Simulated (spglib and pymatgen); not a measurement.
This cell was written in a non-standard basis with a shifted origin.

```
CELL_PARAMETERS angstrom
     -6.45813     0.00495     6.70668
     -7.49331    -4.52629    -3.17019
     -4.12044    -9.22914     4.12324
ATOMIC_POSITIONS crystal
  Br 0.82149 0.02243 0.17755
  Br 0.08647 0.81736 0.91258
  Br 0.32149 0.55238 0.41258
  Br 0.58647 0.75746 0.94253
  Br 0.35144 0.02243 0.44253
  Br 0.85144 0.55238 0.67755
  Rh 0.58647 0.28741 0.67755
  Rh 0.08647 0.28741 0.17755
  Te 0.02538 0.52953 0.25959
  Te 0.50443 0.55048 0.73864
  Te 0.00443 0.02434 0.50171
  Te 0.14756 0.52953 0.85339
  Te 0.52538 0.04529 0.00171
  Te 0.16851 0.02434 0.11646
  Te 0.66851 0.55048 0.35339
  Te 0.64756 0.04529 0.59551
  Te 0.26231 0.26646 0.75959
  Te 0.41063 0.30836 0.09551
  Te 0.91063 0.26646 0.61646
  Te 0.76231 0.30836 0.23864
```

**Question.** Determine the space group and list the independent atoms.

**Answer.** Trigonal, point group -3m, Pearson symbol hR20; the primitive cell holds 20 atoms. Sites, in one of the equivalent choices of origin:

Space group R-3c, hexagonal axes (No. 167); a = 15.0862 Å, b = 15.0862 Å, c = 9.8695 Å, α = 90.00°, β = 90.00°, γ = 120.00°

```json
[
 {"atom": "Te", "site": "36f", "symmetry": "1", "x": "0.0737", "y": "0.1684", "z": "0.0942"},
 {"atom": "Rh", "site": "6a", "symmetry": "32", "x": "0.0000", "y": "0.0000", "z": "0.2500"},
 {"atom": "Br", "site": "18e", "symmetry": ".2", "x": "0.2650", "y": "0.2650", "z": "0.2500"}
]
```

Structure: Materials Project mp-1205332, relaxed with DFT. Analysis: spglib and pymatgen, 0.01 Å.
